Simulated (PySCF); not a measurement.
Gas-phase reaction: Si2H5 + 2 C2H6 → 2 (CH3)2Si + 5 H

Energies from PySCF, thermal terms from the rigid-rotor harmonic-oscillator model, ideal gas at 1 bar. † marks an energy on the PBE0/def2-TZVP geometry and frequencies; other levels use their own. MP2 and CCSD(T) freeze the core. 6-31G* has spherical d functions here. Open shells (unrestricted): Si2H5 (multiplicity 2), H (multiplicity 2); the rest are closed-shell singlets. B3LYP is the form with VWN-RPA correlation. No R ln 2 is added for the mirror-image form of (CH3)2Si. Si2H5, (CH3)2Si: computed as isolated molecules; such fragments, hydroxides, amides, oligomers or adducts are transient or little studied in the gas. MP2 isn't extrapolated to the basis-set limit; its ΔH°(298 K) is 1261.0 kJ in def2-SVP and 1269.4 kJ in def2-TZVPP. CCSD(T) isn't extrapolated to the basis-set limit; its ΔH°(298 K) is 1306.5 kJ in def2-SVP and 1315.4 kJ in def2-TZVPP. The harmonic model lacks anharmonicity and excited electronic states, which grow with temperature; levels with a mode under 35 cm⁻¹ are left out. Internal rotation in Si2H5, C2H6, (CH3)2Si is treated as a harmonic vibration of one conformer, which makes the entropy rough.

```tsv
level	ΔE electronic, kJ	ΔH°(298 K), kJ	ΔS°(298 K), J/K	ΔG°(1600 K), kJ
B3LYP/def2-TZVP†	1438	1341	420	577
CCSD(T)/def2-SVP†	1403	1306	420	543
HF/6-31G*	1233	1129	435	339
HF/def2-TZVP†	1234	1137	420	373
MP2/def2-SVP†	1358	1261	420	497
PBE0/def2-SVP†	1416	1319	420	555
PBE0/def2-TZVP	1407	1310	420	547
r2SCAN/def2-TZVP†	1438	1341	420	577
LDA/def2-TZVP†	1494	1397	420	633
ωB97M-V/def2-TZVP†	1391	1295	420	531
ωB97X-V/def2-TZVP†	1429	1332	420	568
```
ΔH° is lowest at HF/6-31G* and highest at LDA/def2-TZVP†. No reference value is set beside these.
